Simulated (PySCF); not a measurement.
Gas-phase reaction: GeI4 + GeBr2 → 2 GeI2 + Br2

Energies from PySCF (xtb for GFN2), thermal terms from the rigid-rotor harmonic-oscillator model, ideal gas at 1 bar. † marks an energy on the PBE0/def2-TZVP geometry and frequencies; other levels use their own. MP2 and CCSD(T) freeze the core. All species are closed-shell singlets. B3LYP is the form with VWN-RPA correlation. I: scalar-relativistic def2 core potential, no spin-orbit coupling. Br, Ge: all electrons, no relativistic terms. MP2 isn't extrapolated to the basis-set limit. CCSD(T) isn't extrapolated to the basis-set limit.

| level | ΔH°(298 K), kJ |
|---|---|
| B3LYP/def2-TZVP† | 234 |
| CCSD(T)/def2-SVP† | 284 |
| GFN2-xTB | 145 |
| M06-2X/def2-TZVP† | ___ |
| MP2/def2-SVP† | ___ |
| PBE/def2-SVP | ___ |
| PBE/def2-TZVP† | ___ |
| LDA/def2-TZVP† | 288 |
| ωB97X-V/def2-TZVP† | 306 |

**Question.** What belongs in the gaps?

**Answer.** 
- M06-2X/def2-TZVP†, ΔH°(298 K), kJ: 297
- MP2/def2-SVP†, ΔH°(298 K), kJ: 324
- PBE/def2-SVP, ΔH°(298 K), kJ: 247
- PBE/def2-TZVP†, ΔH°(298 K), kJ: 245
